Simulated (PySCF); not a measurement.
Gas-phase reaction: 6 GeH3 = 2 Ge3H8 + H2

Energies from PySCF, thermal terms from the rigid-rotor harmonic-oscillator model, ideal gas at 1 bar. † marks an energy on the PBE0/def2-TZVP geometry and frequencies; other levels use their own. Open shells (unrestricted): GeH3 (multiplicity 2); the rest are closed-shell singlets. Ge: all electrons, no relativistic terms. GeH3: computed as isolated molecules; such fragments, hydroxides, amides, oligomers or adducts are transient or little studied in the gas. The harmonic model lacks anharmonicity and excited electronic states, which grow with temperature; levels with a mode under 35 cm⁻¹ are left out. Internal rotation in Ge3H8 is treated as a harmonic vibration of one conformer, which makes the entropy rough.

ΔH° and ΔS° at 298 K: M06-2X/def2-TZVP† -816 kJ, -475 J/K; PBE/def2-SVP -873 kJ, -470 J/K; PBE0/def2-QZVP† -867 kJ, -475 J/K; PBE0/def2-SVP† -871 kJ, -475 J/K.

Q: With the heat capacities included, give log10 K (1 bar) at 500, 600, 1000, 1400, 1600 K from M06-2X/def2-TZVP†, PBE/def2-SVP, PBE0/def2-QZVP†, PBE0/def2-SVP†.

A: 
| T (K) | M06-2X/def2-TZVP† | PBE/def2-SVP | PBE0/def2-QZVP† | PBE0/def2-SVP† |
|---|---|---|---|---|
| 500 | 60.7 | 66.9 | 66.1 | 66.4 |
| 600 | 46.7 | 51.9 | 51.1 | 51.5 |
| 1000 | 19.0 | 22.3 | 21.7 | 21.9 |
| 1400 | 7.5 | 9.9 | 9.4 | 9.5 |
| 1600 | 4.0 | 6.1 | 5.6 | 5.8 |
